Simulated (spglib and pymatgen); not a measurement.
Space group Imma (No. 74); a = 5.790 Å, b = 5.914 Å, c = 8.264 Å, α = β = γ = 90.00°

```json
[
 {"atom": "Ga", "site": "4e", "symmetry": "mm2", "x": "0.0000", "y": "0.2500", "z": "0.1323"},
 {"atom": "Ga", "site": "4b", "symmetry": "2/m..", "x": "0.0000", "y": "0.0000", "z": "0.5000"},
 {"atom": "Ni", "site": "4d", "symmetry": ".2/m.", "x": "0.2500", "y": "0.2500", "z": "0.7500"},
 {"atom": "O", "site": "8h", "symmetry": "m..", "x": "0.0000", "y": "0.0077", "z": "0.7375"},
 {"atom": "O", "site": "8i", "symmetry": ".m.", "x": "0.2349", "y": "0.2500", "z": "0.5012"}
]
```

All O atoms are moved by 0.15 Å along [111], the rest is kept.

Problem. What space group results, and how do the sites split?

Solution. Triclinic, point group 1 (order 1, from 8), Pearson symbol aP14. Geometry alone; nothing is said of energy. Sites in one of the equivalent settings:

Space group P1 (No. 1); a = 5.7903 Å, b = 5.8481 Å, c = 5.8481 Å, α = 60.75°, β = 60.33°, γ = 60.33°

```tsv
atom	site	symmetry	x	y	z
Ga	1a	1	0.1323	0.6177	0.1177
Ga	1a	1	0.8677	0.3823	0.8823
Ga	1a	1	0.5000	0.0000	0.0000
Ga	1a	1	0.5000	0.5000	0.5000
Ni	1a	1	0.0000	0.0000	0.5000
Ni	1a	1	0.5000	0.0000	0.5000
O	1a	1	0.7375	0.7959	0.7548
O	1a	1	0.2625	0.2554	0.2452
O	1a	1	0.7375	0.2804	0.2702
O	1a	1	0.2625	0.7709	0.7298
O	1a	1	0.7362	0.2744	0.7487
O	1a	1	0.2638	0.7769	0.2512
O	1a	1	0.2663	0.2744	0.7487
O	1a	1	0.7337	0.7769	0.2512
```

Structure: Materials Project mp-35236, relaxed with DFT. Worked out with spglib and pymatgen to 0.01 Å.
